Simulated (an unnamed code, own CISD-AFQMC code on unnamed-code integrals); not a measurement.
HSi, SMILES `[SiH+]` (lower singlet) (charge 1, multiplicity 1). This singlet lies 2.27 eV below the relaxed triplet at the level composite: frozen-core CCSD(T) with HF/cc-pV5Z and the correlation energy extrapolated as X^-3 from cc-pVQZ and cc-pV5Z, plus full CI minus CCSD(T) in cc-pVDZ // B3LYP-D3(BJ)/def2-TZVP (unnamed code).

Cartesian coordinates (Å):
```xyz
2

Si     0.7575     0.0000     0.0000
H     -0.7575     0.0000     0.0000
```
Charge +1, spin multiplicity 1.

Frozen-core correlation energies in cc-pVDZ at a geometry from B3LYP-D3(BJ)/def2-TZVP, on an HF energy of -289.15448 Ha (<S^2> = 0.00, restricted and unstable towards unrestricted orbitals). Wave-function levels are from the unnamed code, the walk from an own CISD-AFQMC code on the unnamed code integrals (time step 0.005/Ha, trial state from CCSD amplitudes, largest double 0.08).

```json
[
 {"level": "MP2", "correlation energy (mHa)": "-57.9"},
 {"level": "CCSD", "correlation energy (mHa)": "-81.8"},
 {"level": "CCSD(T)", "correlation energy (mHa)": "-82.9"},
 {"level": "full CI", "correlation energy (mHa)": "-83.3"}
]
```

**Question.** What correlation energy does phaseless AFQMC give, and where does it lie among these levels?

**Answer.** -83.1 ± 0.0 mHa (one standard error). AFQMC minus each level: MP2 -25.2 mHa, CCSD -1.3 mHa, CCSD(T) -0.2 mHa, full CI +0.2 mHa.
